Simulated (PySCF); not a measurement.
Gas-phase reaction: 3 GeH₂F₂ + 5 GeH₂ → 2 Ge₃H₈ + 2 GeF₃

Computed with PySCF and rigid-rotor harmonic-oscillator thermochemistry at 1 bar. † marks an energy on the PBE0/def2-TZVP geometry and frequencies; other levels use their own. 6-31G* has spherical d functions here. Open shells (unrestricted): GeF₃ (multiplicity 2); the rest are closed-shell singlets. B3LYP is the form with VWN-RPA correlation. Ge: all electrons, no relativistic terms. GeH₂F₂, GeH₂, GeF₃: computed as isolated molecules; such fragments, hydroxides, amides, oligomers or adducts are transient or little studied in the gas.

```json
[
 {"level": "B3LYP/6-31G*", "ΔH°(298 K), kJ": "[?]"},
 {"level": "B3LYP/def2-TZVP†", "ΔH°(298 K), kJ": "-568"},
 {"level": "BLYP/def2-TZVP†", "ΔH°(298 K), kJ": "-528"},
 {"level": "HF/def2-TZVP†", "ΔH°(298 K), kJ": "[?]"},
 {"level": "PBE0/def2-QZVP†", "ΔH°(298 K), kJ": "[?]"},
 {"level": "r2SCAN/def2-TZVP†", "ΔH°(298 K), kJ": "-761"},
 {"level": "LDA/def2-TZVP†", "ΔH°(298 K), kJ": "-842"},
 {"level": "ωB97X-V/def2-TZVP†", "ΔH°(298 K), kJ": "[?]"}
]
```

**Question.** Some entries are withheld; supply them.

**Answer.** 
- B3LYP/6-31G*, ΔH°(298 K), kJ: -575
- HF/def2-TZVP†, ΔH°(298 K), kJ: -558
- PBE0/def2-QZVP†, ΔH°(298 K), kJ: -700
- ωB97X-V/def2-TZVP†, ΔH°(298 K), kJ: -678
